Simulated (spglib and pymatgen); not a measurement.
K₂TeH₆SeO₁₀: monoclinic, a = 11.7524 Å, b = 6.5322 Å, c = 14.1030 Å, α = 90.00°, β = 106.84°, γ = 90.00°.

Question: Compute d for (2 -1 2) and (-1 3 3) and their interplanar angle.

Answer: d(2 -1 2) = 3.292 Å, d(-1 3 3) = 1.973 Å, angle between normals 107.2°; both lie in the zone [-9 -8 5].

Question: Give the spacings of the planes (233) and (-1 3 -2) and the angle between them.

Answer: d(233) = 1.782 Å, d(-1 3 -2) = 2.006 Å, angle between normals 57.8°; both lie in the zone [-15 1 9].

Question: Compute d for (3 2 -2) and (-1 3 3) and their interplanar angle.

Answer: d(3 2 -2) = 2.470 Å, d(-1 3 3) = 1.973 Å, angle between normals 59.2°; both lie in the zone [12 -7 11].

Coordinates from mp-723043 of the Materials Project (computed, not measured). Worked out with spglib and pymatgen to 0.01 Å.
